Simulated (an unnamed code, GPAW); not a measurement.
## Screening of a field by 2H-TaOSe bilayer, 3R (AB)

How does 2H-TaOSe bilayer, 3R (AB) screen a perpendicular field?

Program: GPAW 26.7.0 and the unnamed code. Level of theory: unnamed-code plane waves; layer without images along its normal, relaxation of atoms and in-plane cell, with D3(BJ) dispersion, in the first sound run; inputs show where later runs differ. Results are calculated unless marked as measured.

### Step 1. Starting point

The cell holds 6 atoms: 2 Se, 2 Ta and 2 O. Its edges and angles: a = 3.247 Å, b = 3.247 Å, c = 25.365 Å, α = 90.0°, β = 90.0°, γ = 120.0°. Regions: layer 1: 2H-TaOSe, 3 atoms (1 Se, 1 Ta and 1 O); layer 2: 2H-TaOSe, 3 atoms (1 Se, 1 Ta and 1 O). Vacuum lies along c.

### Step 2. Relaxation

The atoms are relaxed first, since the surface dipole, and with it the work function, follows the positions of the outer layers.

The input, input.yaml:

```yaml
crystal:
  lattice:
    - [3.24706, 0.0, 0.0]
    - [-1.62353, 2.8120364476, 0.0]
    - [0.0, 0.0, 25.3645723048]
  atoms:
    - { symbol: Se, position: [0.3333333333, 0.6666666667, 0.3154005478] }
    - { symbol: Ta, position: [0.0, 0.0, 0.3947227057] }
    - { symbol: O, position: [0.3333333333, 0.6666666667, 0.4408623972] }
    - { symbol: Se, position: [0.6666666667, 0.3333333333, 0.5591376028] }
    - { symbol: Ta, position: [0.3333333333, 0.6666666667, 0.6384597607] }
    - { symbol: O, position: [0.6666666667, 0.3333333333, 0.6845994522] }
  periodic: [true, true, false]
kpoints:
  mp_grid: { grid: [12, 12, 1] }
hamiltonian:
  xc: pbe
  dispersion: d3bj
scf:
  occupations: { method: fermi_dirac, width: 0.05 }
relax:
  f_tol: 0.01
  max_steps: 90
  cell: {}
```

The run is started by

```
dft run input.yaml --threads 4 --pin off --max-ram 8192MiB --backend cpu --events-out ev --progress --plain --runs-dir out
```

Numbers of over 12 decimals in the logs are rounded to 6 here.

The program printed:

```text
Warning: crystal.periodic: the lattice vector that does not repeat stood 0.000° off the slab's normal, 25.365 Å along it as the deck builds it. The run solves the slab on a vector along the normal, 42.529 Å long, with every atom where it was (on the deck's vector they left 16.00 Å outside them, and the widest stretch free of ions among them is 3.00 Å). A fractional position that the run reports is one of the run's ce [...]
crystal.periodic: the lattice vector that does not repeat stood 0.000° off the slab's normal, 25.365 Å along it as the deck builds it. The run solves the slab on a vector along the normal, 42.529 Å long, with every atom where it was (on the deck's vector they left 16.00 Å outside them, and the widest stretch free of ions among them is 3.00 Å). A fractional position that the run reports is one of the run's cell, which [...]
Engine: dft, aarch64-unknown-linux-gnu
Pseudopotentials: kind: paw
Pseudopotential: Se, paw, valence charge 16, recommended cutoff 420 eV (normal), Se.paw
Pseudopotential: Ta, paw, valence charge 13, recommended cutoff 420 eV (normal), Ta.paw
Pseudopotential: O, paw, valence charge 6, recommended cutoff 420 eV (normal), O.paw
Functional definition: PBE
  parameter kappa = 0.804
  parameter beta = 0.066725
  exchange = pbe_x(kappa = kappa, mu = beta*pi^2/3)
  correlation = pbe_c(beta = beta)
Crystal: 6 atoms, lattice volume = 388.327 Å³
Basis set: ecut = 420 eV, 7739 PW (Γ), exchange–correlation on 48×48×576 points (8 copies of the dense FFT grid, shifted against one another)
Bands: 42, of which v1, the nominal top of the filled ones, is band 35 counted from 1 (34 counted from 0)
Symmetry: 6 space group operations
Space group: P3m1 (ITA 156), of the structure as read, at distance tolerance 7.3e-5 Å
k-points: 19 of 144 (time reversal used)
Non-local potential: Se, projectors of the file, l = 0: 2, l = 1: 2, l = 2: 3, l = 3: 1
Non-local potential: Ta, projectors of the file, l = 0: 3, l = 1: 2, l = 2: 2, l = 3: 1
Non-local potential: O, projectors of the file, l = 0: 2, l = 1: 2, l = 2: 1
PAW form: soft (Blöchl's): semilocal exchange-correlation on the pseudo side does not see the compensation charge
PAW one-centre angular grid: Se, 590 points (default); XC on 64 Gauss nodes
PAW one-centre angular grid: Ta, 590 points (default); XC on 64 Gauss nodes
PAW one-centre angular grid: O, 110 points (default); XC on 64 Gauss nodes
Initial density: superposition of atomic densities (neutral atoms: chi_scale 0, normalization atom), corrected by the library's trained network
Initial wavefunctions: pseudopotential atomic-orbital guess
Functional: x = pbe(κ = 0.804, μ = 0.219515), c = pbe(β = 0.066725)
SCF iter   1: F=—  HF=-31941.871081 eV  |F-HF|=—  |Δ(HF+E_count)|=         —  Δρ=9.64e-3  dr2=1.07e1  ethr=1.77e-3  ⟨swp⟩=9.9  Hψ=4118  notcnv=0  defer=14
preconditioner: auto → LDOS  [metal: Δε(μ)=0.035 eV  Ē_g=8.748 eV  σ=0.050 eV  W_gap=0.17  n_scr=26 (ndim 8)  ℏωp=11.0 eV  f_vac=0.705  D(μ)=7.30/eV (n_scr^D=24)  β→1.0]
SCF iter   2: F=—  HF=-31941.805395 eV  |F-HF|=—  |Δ(HF+E_count)|=   6.57e-2  Δρ=4.58e-3  dr2=4.20e0  ethr=1.77e-3  ⟨swp⟩=2.1  Hψ=1027  notcnv=0  defer=32
SCF iter   3: F=—  HF=-31941.791750 eV  |F-HF|=—  |Δ(HF+E_count)|=   1.36e-2  Δρ=1.26e-3  dr2=2.84e-2  ethr=1.77e-3  ⟨swp⟩=1.1  Hψ=768  notcnv=0  defer=32
SCF iter   4: F=—  HF=-31941.790418 eV  |F-HF|=—  |Δ(HF+E_count)|=   1.33e-3  Δρ=6.31e-4  dr2=1.11e-2  ethr=4.06e-5  ⟨swp⟩=3.4  Hψ=1494  notcnv=0  defer=34
SCF iter   5: F=—  HF=-31941.790235 eV  |F-HF|=—  |Δ(HF+E_count)|=   1.83e-4  Δρ=2.86e-4  dr2=2.97e-3  ethr=1.58e-5  ⟨swp⟩=2.9  Hψ=1061  notcnv=0  defer=33
SCF iter   6: F=—  HF=-31941.790386 eV  |F-HF|=—  |Δ(HF+E_count)|=   1.50e-4  Δρ=1.27e-4  dr2=4.37e-4  ethr=4.24e-6  ⟨swp⟩=2.1  Hψ=954  notcnv=0  defer=33
SCF iter   7: F=—  HF=-31941.790403 eV  |F-HF|=—  |Δ(HF+E_count)|=   1.71e-5  Δρ=6.02e-5  dr2=6.03e-5  ethr=6.25e-7  ⟨swp⟩=2.1  Hψ=1071  notcnv=0  defer=33
SCF iter   8: F=—  HF=-31941.790414 eV  |F-HF|=—  |Δ(HF+E_count)|=   1.09e-5  Δρ=2.02e-5  dr2=3.82e-6  ethr=8.61e-8  ⟨swp⟩=2.8  Hψ=1286  notcnv=0  defer=33
SCF iter   9: F=—  HF=-31941.790414 eV  |F-HF|=—  |Δ(HF+E_count)|=   6.30e-7  Δρ=7.97e-6  dr2=1.29e-6  ethr=5.46e-9  ⟨swp⟩=3.1  Hψ=1593  notcnv=0  defer=33
SCF iter  10: F=—  HF=-31941.790415 eV  |F-HF|=—  |Δ(HF+E_count)|=   2.39e-7  Δρ=4.85e-6  dr2=7.11e-7  ethr=1.84e-9  ⟨swp⟩=2.3  Hψ=1133  notcnv=0  defer=33
SCF iter  11: F=-31941.790415 eV  HF=-31941.790415 eV  |F-HF|=9.98e-8  |Δ(HF+E_count)|=   2.60e-7  Δρ=1.66e-6  dr2=2.40e-8  ethr=1.43e-10  ⟨swp⟩=5.8  Hψ=3781  notcnv=0
SCF 1 converged in 11 iterations: F = -31941.790415 eV  dr2 = 2.40e-8
  greatest PAW one-centre occupation: 1.000 electrons in one spin orbital (limit 2), on the Se atom at site 3 (counted from 0), in its partial waves of l = 2
relax step   1: F+E_penalty+E_count = -31941.79041487 eV  Δ(F+E_penalty+E_count) = +0.000e0 eV  max|allowed force component| = 2.828e0 eV/Å  Δτ_max = 0.0000 Å  P = -15.407 N/m  Ω = 388.327 Å³  fix = [c, alpha, beta]  reactions: c -0.000 N/m  (11 SCF iters, dr2 threshold 1.00e-7 eV, accepted)
Crystal: 6 atoms, lattice volume = 381.381 Å³
Basis set: ecut = 420 eV, 7583 PW (Γ), exchange–correlation on 48×48×576 points (8 copies of the dense FFT grid, shifted against one another)
Initial density: handed on by an earlier stage of this run
Initial wavefunctions: those handed on with the density
iter 1 solved again at ethr=6.03e-4 eV; its pass at ethr=3.10e-3 eV (dr2=4.22e-1 eV) is discarded
SCF iter   1: F=—  HF=-31942.967479 eV  |F-HF|=—  |Δ(HF+E_count)|=         —  Δρ=9.25e-3  dr2=4.34e-1  ethr=6.03e-4  ⟨swp⟩=2.7  Hψ=5644  notcnv=0
preconditioner: auto → LDOS  [metal: Δε(μ)=0.012 eV  Ē_g=9.460 eV  σ=0.050 eV  W_gap=0.06  n_scr=26 (ndim 8)  ℏωp=11.1 eV  f_vac=0.715  D(μ)=8.27/eV (n_scr^D=26)  β→1.0]
SCF iter   2: F=—  HF=-31942.864993 eV  |F-HF|=—  |Δ(HF+E_count)|=   1.02e-1  Δρ=3.61e-3  dr2=4.52e-2  ethr=6.03e-4  ⟨swp⟩=4.8  Hψ=1706  notcnv=0
SCF iter   3: F=—  HF=-31942.868129 eV  |F-HF|=—  |Δ(HF+E_count)|=   3.14e-3  Δρ=1.16e-3  dr2=1.35e-2  ethr=6.46e-5  ⟨swp⟩=4.1  Hψ=1908  notcnv=0
SCF iter   4: F=—  HF=-31942.867891 eV  |F-HF|=—  |Δ(HF+E_count)|=   2.38e-4  Δρ=5.18e-4  dr2=1.36e-3  ethr=1.93e-5  ⟨swp⟩=2.6  Hψ=1265  notcnv=0  defer=2
SCF iter   5: F=—  HF=-31942.868526 eV  |F-HF|=—  |Δ(HF+E_count)|=   6.34e-4  Δρ=2.15e-4  dr2=2.78e-4  ethr=1.95e-6  ⟨swp⟩=3.4  Hψ=1572  notcnv=0  defer=2
SCF iter   6: F=—  HF=-31942.868675 eV  |F-HF|=—  |Δ(HF+E_count)|=   1.49e-4  Δρ=8.06e-5  dr2=1.11e-4  ethr=3.97e-7  ⟨swp⟩=3.8  Hψ=1548  notcnv=0  defer=2
[...]
SCF iter   8: F=—  HF=-31942.969292 eV  |F-HF|=—  |Δ(HF+E_count)|=   1.52e-5  Δρ=1.98e-5  dr2=2.48e-6  ethr=7.99e-8  ⟨swp⟩=2.5  Hψ=1033  notcnv=0  defer=4
SCF iter   9: F=—  HF=-31942.969294 eV  |F-HF|=—  |Δ(HF+E_count)|=   2.40e-6  Δρ=8.94e-6  dr2=7.04e-7  ethr=8.57e-10  ⟨swp⟩=8.1  Hψ=3916  notcnv=0
SCF iter  10: F=-31942.969295 eV  HF=-31942.969295 eV  |F-HF|=3.43e-8  |Δ(HF+E_count)|=   7.31e-7  Δρ=3.51e-6  dr2=1.74e-7  ethr=8.57e-10  ⟨swp⟩=5.7  Hψ=2970  notcnv=0
SCF 3 converged in 10 iterations: F = -31942.969295 eV  dr2 = 1.74e-7
relax step   3: F+E_penalty+E_count = -31942.96929515 eV  Δ(F+E_penalty+E_count) = -1.006e-1 eV  max|allowed force component| = 1.411e-1 eV/Å  Δτ_max = 0.1934 Å  P = +1.178 N/m  Ω = 372.283 Å³  energy of the carried Pulay correction = +7.039e-3 eV  fix = [c, alpha, beta]  reactions: c +0.000 N/m  (10 SCF iters, dr2 threshold 6.00e-7 eV, accepted)
[...]
relax step   4: F+E_penalty+E_count = -31942.96571023 eV  Δ(F+E_penalty+E_count) = +3.585e-3 eV  max|allowed force component| = 1.180e-1 eV/Å  Δτ_max = 0.1949 Å  P = -0.479 N/m  Ω = 376.943 Å³  energy of the carried Pulay correction = +4.964e-3 eV  fix = [c, alpha, beta]  (10 SCF iters, dr2 threshold 6.00e-7 eV, rejected (line search))
[...]
relax step   5: F+E_penalty+E_count = -31942.97804400 eV  Δ(F+E_penalty+E_count) = -8.749e-3 eV  max|allowed force component| = 3.276e-2 eV/Å  Δτ_max = 0.0716 Å  P = +0.022 N/m  Ω = 375.491 Å³  energy of the carried Pulay correction = +5.608e-3 eV  fix = [c, alpha, beta]  reactions: c +0.000 N/m  (16 SCF iters, accepted)
[...]
relax step   6: F+E_penalty+E_count = -31942.97849182 eV  Δ(F+E_penalty+E_count) = -4.478e-4 eV  max|allowed force component| = 3.662e-2 eV/Å  Δτ_max = 0.0214 Å  P = -0.068 N/m  Ω = 375.434 Å³  energy of the carried Pulay correction = +5.633e-3 eV  fix = [c, alpha, beta]  reactions: c -0.000 N/m  (9 SCF iters, dr2 threshold 6.71e-8 eV, accepted)
[...]
relax step   7: F+E_penalty+E_count = -31942.97856604 eV  Δ(F+E_penalty+E_count) = -7.423e-5 eV  max|allowed force component| = 2.798e-3 eV/Å  Δτ_max = 0.0035 Å  P = +0.009 N/m  Ω = 375.458 Å³  energy of the carried Pulay correction = +5.623e-3 eV  fix = [c, alpha, beta]  reactions: c +0.000 N/m  (6 SCF iters, dr2 threshold 8.38e-8 eV, accepted)
[...]
relax step   8: F+E_penalty+E_count = -31942.97394216 eV  Δ(F+E_penalty+E_count) = +4.624e-3 eV  max|allowed force component| = 2.882e-3 eV/Å  Δτ_max = 0.0000 Å  P = -0.100 N/m  Ω = 375.458 Å³  fix = [c, alpha, beta]  reactions: c -0.000 N/m  stress off target by 1.00e-1 N/m on what of the cell is left free  SCF on the basis re-selected at this cell (its energy is not comparable with the rows above)  (10 SCF iters)
[...]
relax step   9: F+E_penalty+E_count = -31942.97404186 eV  Δ(F+E_penalty+E_count) = -9.970e-5 eV  max|allowed force component| = 2.292e-4 eV/Å  Δτ_max = 0.0007 Å  P = -0.006 N/m  Ω = 375.272 Å³  energy of the carried Pulay correction = +8.355e-5 eV  fix = [c, alpha, beta]  reactions: c -0.000 N/m  (6 SCF iters, dr2 threshold 6.70e-9 eV, accepted)
iter 1 solved again at ethr=1.06e-7 eV; its pass at ethr=3.10e-3 eV (dr2=7.45e-5 eV) is discarded
SCF iter   1: F=—  HF=-31942.973965 eV  |F-HF|=—  |Δ(HF+E_count)|=         —  Δρ=1.89e-6  dr2=1.15e-8  ethr=1.06e-7  ⟨swp⟩=6.7  Hψ=8280  notcnv=0
eigensolver tolerance schedule: the retry pair's looser diagonalisation over-reported the residual by 6464.07 of it (diagonalisation noise at 0.29 of the residual, at the tolerance the schedule requests for it); recorded, not acted on — ethr = c·dr2/N_el stays at c = 1.0e-1
SCF iter   2: F=—  HF=-31942.973959 eV  |F-HF|=—  |Δ(HF+E_count)|=   6.03e-6  Δρ=1.41e-6  dr2=7.01e-9  ethr=1.65e-11  ⟨swp⟩=6.4  Hψ=3198  notcnv=0
SCF iter   3: F=—  HF=-31942.973959 eV  |F-HF|=—  |Δ(HF+E_count)|=   1.41e-8  Δρ=5.52e-7  dr2=9.55e-10  ethr=1.00e-11  ⟨swp⟩=3.2  Hψ=1454  notcnv=0
SCF iter   4: F=—  HF=-31942.973959 eV  |F-HF|=—  |Δ(HF+E_count)|=  6.77e-10  Δρ=2.41e-7  dr2=1.15e-9  ethr=1.36e-12  ⟨swp⟩=3.5  Hψ=1611  notcnv=0
SCF iter   5: F=—  HF=-31942.973959 eV  |F-HF|=—  |Δ(HF+E_count)|=   2.58e-9  Δρ=1.49e-7  dr2=4.14e-10  ethr=1.36e-12  ⟨swp⟩=1.9  Hψ=971  notcnv=0
SCF iter   6: F=—  HF=-31942.973959 eV  |F-HF|=—  |Δ(HF+E_count)|=   2.26e-9  Δρ=6.36e-8  dr2=5.14e-11  ethr=1.00e-12  ⟨swp⟩=2.1  Hψ=1031  notcnv=0
SCF iter   7: F=-31942.973959 eV  HF=-31942.973959 eV  |F-HF|=3.27e-10  |Δ(HF+E_count)|=  2.91e-11  Δρ=2.31e-8  dr2=3.32e-12  ethr=1.00e-12  ⟨swp⟩=9.5  Hψ=5583  notcnv=0
SCF 10 converged in 7 iterations: F = -31942.973959 eV  dr2 = 3.32e-12
relax step  10: F+E_penalty+E_count = -31942.97395924 eV  Δ(F+E_penalty+E_count) = +8.261e-5 eV  max|allowed force component| = 2.223e-4 eV/Å  Δτ_max = 0.0000 Å  P = -0.007 N/m  Ω = 375.272 Å³  fix = [c, alpha, beta]  reactions: c -0.000 N/m  stress off target by 6.81e-3 N/m on what of the cell is left free  SCF on the basis re-selected at this cell (its energy is not comparable with the rows above)  (7 SCF iters)
basis re-selected at this cell: Δ(F+E_penalty+E_count) = +8.261e-5 eV, ΔP = -0.001 N/m vs the last step (what re-selecting the basis moved, of the pressure what is left beyond the Pulay correction that the steps carried, after the strain that the cell walked since its last selection, with what the two solves' SCF thresholds leave and, on support functions, any second-order correction that the steps lacked; it is no m [...]
SCF converged after 7 iterations
Free energy (F): -31942.973959 eV
Harris-Foulkes:  -31942.973959 eV  (|F-HF|=3.27e-10)
Internal energy: -31942.904094 eV  (E = F + TS)
E sigma→0 (E₀):  -31942.939027 eV
Entropy (-TS):   -0.069865 eV (-11.644 meV/atom)
Fermi energy:    -5.325566 eV
--- Per-component energies (eV) ---
  E_band       = -2237.928770
  E_kinetic    = 1320.515422
  E_local      = -362516.640954  (includes V_loc(G=0)·N_el)
  E_nonlocal   = -1067.435194
  E_hartree    = 180339.030979
  E_xc         = -794.052698
  E_vxc        = -794.224468  (∫ρ·V_xc dr)
  E_paw        = -20931.000416  (= ΣΔE_a)
  E_vpaw       = 141.789900  (= ΣTr[D̂ρ^β])
  E_aug_tail   = 0.004159  (compensation charges beyond the density's cutoff)
  E_ewald      = 171708.380588
  E_disp       = -1.705981  (pairwise vdW)
  E_smearing   = -0.069865  (= −TS)
  E_closure    = -0.000000  (closes the sum)
  Σ components = -31942.973959   (vs F -31942.973959, Δ=0.00e0)
--- Forces (eV/Å), atoms counted from 1 ---
  atom   1  Se    -0.00000000    -0.00000000    -0.00012233
  atom   2  Ta    -0.00000000    -0.00000000    -0.00000171
  atom   3  O      0.00000000    -0.00000000     0.00022244
  atom   4  Se     0.00000000    -0.00000000     0.00011888
  atom   5  Ta    -0.00000000    -0.00000000    -0.00014559
  atom   6  O      0.00000000    -0.00000000    -0.00007102
  max |Σ_I F_I| component: 6.62e-7 eV/Å
--- 2D stress c σ (N/m, compression-positive) ---
       -0.006811       0.000000      -0.000000
        0.000000      -0.006811       0.000000
       -0.000000       0.000000      -0.000000
  P = ½ c Tr σ = -0.0068 N/m
--- Relaxed structure (8 steps of the walk, 7 accepted, 2 SCFs on fresh bases) ---
  F+E_penalty+E_count = -31942.97395924 eV   max|allowed force component| = 2.223e-4 eV/Å   (the final SCF, on the basis selected at the relaxed cell)
  cell:  # Å, volume = 375.2716 Å³
    - [3.192010, 0.0, 0]
    - [-1.596005, 2.764362, 0]
    - [0, 0, 42.529145]
  atoms:
    - { symbol: Se, position: [0.333333, 0.666667, 0.198242] }
    - { symbol: Ta, position: [-1.9316760559031226e-17, -2.467162276908889e-17, 0.240740] }
    - { symbol: O, position: [0.333333, 0.666667, 0.264967] }
    - { symbol: Se, position: [0.666667, 0.333333, 0.331914] }
    - { symbol: Ta, position: [0.333333, 0.666667, 0.374455] }
    - { symbol: O, position: [0.666667, 0.333333, 0.398686] }
```

Run time: 72 s. Hardware: 4 threads of Arm Neoverse V2, shared host; peak memory 0.83 GiB.

The steps of the relaxation:

```tsv
step	energy less that of the first step (eV)	largest force component (eV/Å)	volume (Å³)
1	0.0000	2.8280	388.33
2	-1.0783	1.2088	381.38
3	-1.1789	0.1411	372.28
4	-1.1753	0.1180	376.94
5	-1.1876	0.0328	375.49
6	-1.1881	0.0366	375.43
7	-1.1882	0.0028	375.46
8*	-1.1835	0.0029	375.46
9	-1.1836	0.0002	375.27
10*	-1.1835	0.0002	375.27
```

Relaxation steps marked * repeat the geometry before them on a plane-wave basis chosen anew for their cell, so energy and pressure can jump there. Relaxation step 4 was tried and not accepted.

Forces are held to the 6 operations that the run works with; a distortion that breaks them can't arise in this run.

```tsv
cell as run	before	after	change
a (Å)	3.247	3.192	-1.7 %
b (Å)	3.247	3.192	-1.7 %
```

The atoms that moved most (Å, along periodic axes as changes of fractional coordinates times the final cell, across vacuum about the mean position):

```tsv
atom	dx	dy	dz	length
Se1	0.000	0.000	0.431	0.431
O6	0.000	0.000	-0.409	0.409
Ta5	0.000	0.000	-0.269	0.269
Ta2	0.000	0.000	0.226	0.226
O3	0.000	0.000	0.087	0.087
Se4	0.000	0.000	-0.066	0.066
```

Final coordinates:

```xyz
6
Lattice="3.1920 0.0000 0.0000 -1.5960 2.7644 0.0000 0.0000 0.0000 42.5291" Properties=species:S:1:pos:R:3
Se    0.0000    1.8429    8.4310
Ta    0.0000    0.0000   10.2384
O     0.0000    1.8429   11.2688
Se    1.5960    0.9215   14.1160
Ta    0.0000    1.8429   15.9252
O     1.5960    0.9215   16.9558
```

Numbers from this step:

```yaml
free_energy: -31942.9740 eV
smearing_term_ts: 0.06987 eV
symmetry_operations: 6
```

The relaxation lowered the energy of the cell by 1.18 eV.

(Continued in part 2 of 3.)

[Logs are printed without paths, hosts, clocks, repeated set-up lines and the standing remarks that a program may print on its own settings, such as how far it seeks lower states.]

[Hosts, paths, dates, database ids (printed as entryN), source tags and the programs' standing remarks are cut or masked in the printed files.]
